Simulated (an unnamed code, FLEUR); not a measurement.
A FLEUR input for a self-consistent single point of Y3Mg (P1, 4 atoms in the cell) (DFT, PBEsol, all-electron FLAPW (FLEUR), scalar-relativistic valence):

Input of the input generator:

```
scf Y3Mg
&input film=f /
1.0000000000 0.0000000083 0.0000000000
-0.5000000072 0.8660253996 0.0000000000
0.0000000000 0.0000000000 3.2437459273
6.6828839203
1.0 1.0 1.0

4
39 0.0012760000 0.0004420000 0.4982940000
39 0.3359850000 0.6629580000 0.2477100000
39 0.3329860000 0.6746940000 0.7518110000
12 -0.0035810000 -0.0047600000 0.0021840000

&comp jspins=1 /
&exco xctyp='PBEs' /
&kpt div1=6 div2=6 div3=2 gamma=t /
&end /
```

```xml
<?xml version="1.0" encoding="UTF-8" standalone="no"?>
<fleurInput fleurInputVersion="0.39">
   <comment>
      scf Y3Mg                                                                                            
   </comment>
   <calculationSetup>
      <cutoffs Kmax="3.8" Gmax="11.4" GmaxXC="11.4" numbands="0"/>
      <scfLoop itmax="80" minDistance="0.00001" maxIterBroyd="25" imix="Anderson" alpha="0.05" precondParam="0.0" spinf="2.0"/>
      <coreElectrons ctail="T" frcor="F" kcrel="0" coretail_lmax="0"/>
      <xcFunctional name="PBEs" relativisticCorrections="F"/>
      <magnetism jspins="1"/>
      <soc l_soc="F" theta="0.0" phi="0.0" spav="F"/>
      <expertModes spex="0" secvar="F"/>
      <geometryOptimization l_f="T" forcealpha="1.0" forcemix="BFGS" epsdisp="0.00001" epsforce="0.00001"/>
      <ldaU l_linMix="F" mixParam="0.05" spinf="1.0"/>
   </calculationSetup>
   <cell>
      <bzIntegration valenceElectrons="43.0" mode="hist" fermiSmearingEnergy="0.00367493">
         <kPointListSelection listName="default-1"/>
         <!-- k-points included here -->
         <xi:include xmlns:xi="http://www.w3.org/2001/XInclude" href="kpts.xml"> </xi:include>
      </bzIntegration>
      <!-- symmetry operations included here -->
      <xi:include xmlns:xi="http://www.w3.org/2001/XInclude" href="sym.xml"> </xi:include>
      <bulkLattice scale="1.0">
         <bravaisMatrix>
            <row-1>    6.6828839203000001     0.0000000554679365     0.0000000000000000</row-1>
            <row-2>   -3.3414420082667644     5.7875472175582221     0.0000000000000000</row-2>
            <row-3>    0.0000000000000000     0.0000000000000000    21.6775774990917824</row-3>
         </bravaisMatrix>
      </bulkLattice>
   </cell>
   <atomSpecies>
      <species name="Yttrium (Y)" element="Y" atomicNumber="39">
         <mtSphere radius="2.68" gridPoints="925" logIncrement="0.014"/>
         <atomicCutoffs lmax="10" lnonsphr="8"/>
         <electronConfig flipSpins="F">
            <coreConfig>(1s1/2) (2s1/2) (2p1/2) (2p3/2) (3s1/2) (3p1/2) (3p3/2) (3d3/2) (3d5/2)</coreConfig>
            <valenceConfig>(4s1/2) (4p1/2) (4p3/2) (5s1/2) (4d3/2) (4d5/2)</valenceConfig>
            <stateOccupation state="(4d3/2)" spinUp="0.2" spinDown="0.2"/>
            <stateOccupation state="(4d5/2)" spinUp="0.3" spinDown="0.3"/>
         </electronConfig>
         <energyParameters s="5" p="5" d="4" f="4"/>
         <lo type="SCLO" l="0" n="4" eDeriv="0"/>
         <lo type="SCLO" l="1" n="4" eDeriv="0"/>
      </species>
      <species name="Magnesium (Mg)" element="Mg" atomicNumber="12">
         <mtSphere radius="2.68" gridPoints="925" logIncrement="0.013"/>
         <atomicCutoffs lmax="10" lnonsphr="8"/>
         <electronConfig flipSpins="F">
            <coreConfig>(1s1/2)</coreConfig>
            <valenceConfig>(2s1/2) (2p1/2) (2p3/2) (3s1/2)</valenceConfig>
         </electronConfig>
         <energyParameters s="3" p="3" d="3" f="4"/>
         <lo type="SCLO" l="0" n="2" eDeriv="0"/>
         <lo type="SCLO" l="1" n="2" eDeriv="0"/>
      </species>
   </atomSpecies>
   <atomGroups>
      <atomGroup species="Yttrium (Y)">
         <relPos label="                   1">.0012760000 .0004420000 .4982940000</relPos>
         <force calculate="T" relaxXYZ="TTT"/>
      </atomGroup>
      <atomGroup species="Yttrium (Y)">
         <relPos label="                   2">.3359850000 -.3370420000 .2477100000</relPos>
         <force calculate="T" relaxXYZ="TTT"/>
      </atomGroup>
      <atomGroup species="Yttrium (Y)">
         <relPos label="                   3">.3329860000 -.3253060000 -.2481890000</relPos>
         <force calculate="T" relaxXYZ="TTT"/>
      </atomGroup>
      <atomGroup species="Magnesium (Mg)">
         <relPos label="                   4">-.0035810000 -.0047600000 .0021840000</relPos>
         <force calculate="T" relaxXYZ="TTT"/>
      </atomGroup>
   </atomGroups>
   <output dos="F" band="F" slice="F">
      <checks vchk="F" cdinf="F"/>
      <bandDOS minEnergy="-.5*Htr" maxEnergy="0.5*Htr" sigma="0.015" storeEVData="T"/>
      <vacuumDOS vacdos="F" integ="F" star="F" nstars="0" locx1="0.0" locy1="0.0" locx2="0.0" locy2="0.0" nstm="0" tworkf="0.0"/>
      <unfoldingBand unfoldBand="F" supercellX="1" supercellY="1" supercellZ="1"/>
      <plotting iplot="0" polar="F">
         <plot TwoD="T" vec1="  1.0  0.0  0.0" vec2="  0.0  1.0  0.0" vec3="  0.0  0.0  1.0" zero="  0.0  0.0  0.0" file="plot"/>
      </plotting>
      <chargeDensitySlicing numkpt="0" minEigenval="0.0" maxEigenval="0.0" nnne="0" pallst="F"/>
      <specialOutput eonly="F"/>
      <magneticCircularDichroism mcd="F" energyLo="-10.0" energyUp="0.0"/>
   </output>
  <!-- We include the file relax.xml here to enable relaxations (see documentation) -->
  <xi:include xmlns:xi="http://www.w3.org/2001/XInclude" href="relax.xml"> <xi:fallback/> </xi:include>
</fleurInput>
```

**Question.** Translate this input to the unnamed code.

**Answer.** One input that does it (others would too):

Input for the unnamed code:
```yaml
# Y3Mg
crystal:
  lattice:
    - [3.536430, 0.000000, 0.000000]
    - [-1.768215, 3.062638, 0.000000]
    - [0.000000, 0.000000, 11.471280]
  atoms:
    - { symbol: Y, position: [0.001276, 0.000442, 0.498294] }
    - { symbol: Y, position: [0.335985, 0.662958, 0.247710] }
    - { symbol: Y, position: [0.332986, 0.674694, 0.751811] }
    - { symbol: Mg, position: [-0.003581, -0.004760, 0.002184] }
kpoints:
  mp_grid: { grid: [6, 6, 2] }
hamiltonian:
  xc: pbesol
  pseudopotentials: { paw: { folder: ./paw }, kind: paw }
scf:
  occupations: { method: fermi_dirac, width: 0.1 }
output:
  forces: true
  eigenvalues: true
  stress: true
```

Basis settings and potentials, where a program has them, do not carry over. This input uses DFT, PBEsol, plane waves, PAW files made with PBE.

The starting cell comes from a database of computed structures (which also holds hypothetical and non-ambient phases and stackings), without a prior relaxation at this level. Its atoms were displaced at random from the sites of space group no. 187.
